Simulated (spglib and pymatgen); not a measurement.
## Er₂GeRh₃ structure problem

A powder of Er$_{2}$GeRh$_{3}$ is trigonal.

Simulated powder pattern, Cu Kα1, λ = 1.54056 Å (kinematic, ideal powder, no thermal factors, no anomalous dispersion; the 18 strongest lines at most, above 1 %, up to 2θ = 90°):

| 2θ (°) | I/Imax (%) |
|---|---|
| 32.27 | 42 |
| 35.92 | 46 |
| 38.24 | 65 |
| 39.87 | 100 |
| 40.59 | 34 |
| 42.96 | 30 |
| 46.53 | 11 |
| 57.55 | 8.5 |
| 59.94 | 21 |
| 62.70 | 26 |
| 64.98 | 17 |
| 67.53 | 28 |
| 68.32 | 14 |
| 76.15 | 19 |
| 78.93 | 9.4 |
| 80.36 | 7.3 |
| 83.46 | 8.7 |
| 85.98 | 11 |

Task: Assign Miller indices and find the cell.

Result: Centring R, a = b = 5.5434 Å, c = 11.7013 Å, α = β = 90.00°, γ = 120.00°. Lines: 32.27° (1 1 -2 0), 35.92° (1 0 -1 4), 38.24° (0 2 -2 1), 39.87° (1 1 -2 3), 40.59° (2 0 -2 2), 42.96° (0 1 -1 5), 46.53° (0006), 57.55° (3 0 -3 0), 59.94° (2 1 -3 4), 62.70° (3 0 -3 3)+(0 3 -3 3), 64.98° (1 2 -3 5), 67.53° (2 2 -4 0), 68.32° (0 2 -2 7), 76.15° (2 0 -2 8), 78.93° (1 3 -4 4), 80.36° (4 0 -4 1), 83.46° (3 1 -4 5), 85.98° (2 2 -4 6). The structure behind the pattern has space group R-3m, hexagonal axes (No. 166); the lines alone need not fix it.

Coordinates from mp-1076961 of the Materials Project (computed, not measured). Worked out with spglib and pymatgen to 0.01 Å.
